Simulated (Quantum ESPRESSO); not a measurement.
# How field gradients follow strain in K2NaYCl6 (Fm-3m)

```
K2NaYCl6
1.0
    0.00000     5.36614     5.36614
    5.36614     0.00000     5.36614
    5.36614     5.36614     0.00000
K Na Y Cl
2 1 1 6
Direct
  0.75000   0.75000   0.75000
  0.25000   0.25000   0.25000
  0.50000   0.50000   0.50000
  0.00000   0.00000   0.00000
  0.75487   0.24513   0.24513
  0.24513   0.75487   0.75487
  0.24513   0.75487   0.24513
  0.75487   0.24513   0.75487
  0.24513   0.24513   0.75487
  0.75487   0.75487   0.24513
```
The geometry is a computed Materials Project entry, not a measured one. It is K2NaYCl6 in Fm-3m; whether this form has been observed was not checked. Stability against distortions was not tested. The run has no spin polarisation.

Isotropic strain: all lattice vectors are scaled together, so the volume changes by about three times as much; fractional positions kept.

Method: field gradients by PBE PAW (JTH datasets; density from pw.x of a modified build of Quantum ESPRESSO, gradients reconstructed from it by a script), 30 Ha, k-mesh 4×4×4 through Γ. Values are those of the named site's first atom. Cores are frozen. Against all-electron runs on small test molecules, this scheme's |Vzz| missed by +10 % on K, −3 to −9 % on Cl. Na, Y had no test against all-electron runs.

| lattice scale factor | Vzz Cl (a.u.) |
|---|---|
| 0.98 | 0.249 |
| 1 | 0.344 |
| 1.02 | 0.431 |
